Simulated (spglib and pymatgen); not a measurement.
Consider the following.

```xyz
22
Lattice="0.0000 5.3110 5.3110 5.3110 0.0000 5.3110 5.3110 5.3110 0.0000" Properties=species:S:1:pos:R:3 pbc="T T T"
Sn     3.9833     3.9833     6.6388
Sn     3.9833     6.6388     3.9833
Sn     6.6388     6.6388     6.6388
Sn     6.6388     3.9833     3.9833
Bi     3.9833     3.9833     1.3278
Bi     3.9833     1.3278     3.9833
Bi     1.3278     1.3278     1.3278
Bi     1.3278     3.9833     3.9833
O      0.0000     0.0000     0.0000
O      2.6555     2.6555     2.6555
O      7.9665    10.1598     7.9665
O      3.1178     5.3110     5.3110
O      7.9665     5.7733     7.9665
O      7.5043     5.3110     5.3110
O      7.9665     7.9665    10.1598
O      5.3110     3.1178     5.3110
O      7.9665     7.9665     5.7733
O      5.3110     7.5043     5.3110
O     10.1598     7.9665     7.9665
O      5.3110     5.3110     3.1178
O      5.7733     7.9665     7.9665
O      5.3110     5.3110     7.5043
```

Task: Find the space group, the conventional cell and the occupied Wyckoff positions.

Result: Cubic, point group m-3m, Pearson symbol cF88; the primitive cell holds 22 atoms. Sites, in one of the equivalent choices of origin:

Space group Fd-3m, origin choice 1 (No. 227); a = b = c = 10.622 Å, α = β = γ = 90.00°

```json
[
 {"atom": "Sn", "site": "16c", "symmetry": ".-3m", "x": "0.1250", "y": "0.1250", "z": "0.1250"},
 {"atom": "Bi", "site": "16d", "symmetry": ".-3m", "x": "0.6250", "y": "0.6250", "z": "0.6250"},
 {"atom": "O", "site": "8b", "symmetry": "-43m", "x": "0.5000", "y": "0.5000", "z": "0.5000"},
 {"atom": "O", "site": "48f", "symmetry": "2.mm", "x": "0.0000", "y": "0.0000", "z": "0.2065"}
]
```

Coordinates from mp-23372 of the Materials Project (computed, not measured). (spglib and pymatgen; tolerance 0.01 Å.)
